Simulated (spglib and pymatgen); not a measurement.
```cif
data_K4O12Pd4Pr4
_chemical_formula_sum 'K4 Pr4 Pd4 O12'
_space_group_name_H-M_alt 'C2/m'
_space_group_IT_number 12
_space_group_name_Hall '-C 2y'
_cell_length_a 13.44353
_cell_length_b 3.98975
_cell_length_c 7.59068
_cell_angle_alpha 90.000
_cell_angle_beta 105.112
_cell_angle_gamma 90.000
loop_
_atom_site_label
_atom_site_type_symbol
_atom_site_symmetry_multiplicity
_atom_site_Wyckoff_symbol
_atom_site_fract_x
_atom_site_fract_y
_atom_site_fract_z
_atom_site_occupancy
K1 K 4 i 0.35668 0.00000 0.43457 1
Pr1 Pr 4 i 0.14956 0.50000 0.07958 1
Pd1 Pd 4 i 0.00654 0.00000 0.77245 1
O1 O 4 i 0.33183 0.50000 0.13398 1
O2 O 4 i 0.15209 0.00000 0.28064 1
O3 O 4 i 0.49326 0.00000 0.19034 1
```

### Question
How many optical modes are there at Γ, of which symmetry, and which show in IR and Raman spectra?

### Answer
Point group 2/m, 12 atoms in the primitive cell, 36 modes. Γ = 12Ag + 6Bg + 6Au + 12Bu. Acoustic: Au + 2Bu. IR active: 5Au + 10Bu. Raman active: 12Ag + 6Bg. Silent: none. (Labels as in phonopy's character tables, standard setting.)

Structure: Materials Project mp-560569, relaxed with DFT. Analysis: spglib and pymatgen, 0.01 Å.
